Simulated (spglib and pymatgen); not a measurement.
The cell below is in an arbitrary setting: basis, origin, orientation and order of atoms are not standard.

```xyz
18
Lattice="-9.9156 2.9392 8.2147 9.9156 2.9392 -8.2147 -7.0827 -2.9392 0.0000" Properties=species:S:1:pos:R:3 pbc="T T T"
Au    -7.6956     0.2817     3.8536
Cs    -6.2791     1.4257    -0.2538
I      4.7890     1.5209    -5.5999
I     -3.2469    -1.0697    -1.6445
I     -2.2286     1.8695     1.1370
I     -0.3490     1.5209    -3.1223
O     -8.4186     0.4028     1.9823
O      0.1757     0.5833    -4.5903
O      3.5045     1.1223    -6.8082
O     -3.9373     2.4021     1.4541
O      2.9431     3.3420    -2.4898
O      0.9356     1.1223    -1.9139
O     -5.6512     3.5225     4.0828
O     -9.6045     0.3117     4.5543
O     -5.7866     0.3117     3.1529
O     -1.5383    -0.5371    -1.9616
O     -3.5160    -0.3560     0.0108
O     -1.9595     2.5831    -0.5183
```

Reduce this cell to its standard setting and name the space group.

Monoclinic, point group 2, Pearson symbol mS36; the primitive cell holds 18 atoms. Sites, in one of the equivalent choices of origin:

Space group C2 (No. 5); a = 14.1654 Å, b = 5.8783 Å, c = 8.6894 Å, α = 90.00°, β = 109.03°, γ = 90.00°

```tsv
atom	site	symmetry	x	y	z
Cs	2a	2	0.0000	0.9588	0.0000
Au	2b	2	0.5000	0.2642	0.5000
I	4c	1	0.3198	0.0343	0.1693
I	4c	1	0.1512	0.4750	0.3492
O	4c	1	0.4034	0.2848	0.2722
O	4c	1	0.2069	0.1249	0.2079
O	4c	1	0.2015	0.6557	0.0322
O	4c	1	0.0311	0.4072	0.2021
O	4c	1	0.1499	0.3155	0.5279
O	4c	1	0.3823	0.2693	0.5853
```

Coordinates from mp-1105854 of the Materials Project (computed, not measured). (spglib and pymatgen; tolerance 0.01 Å.)
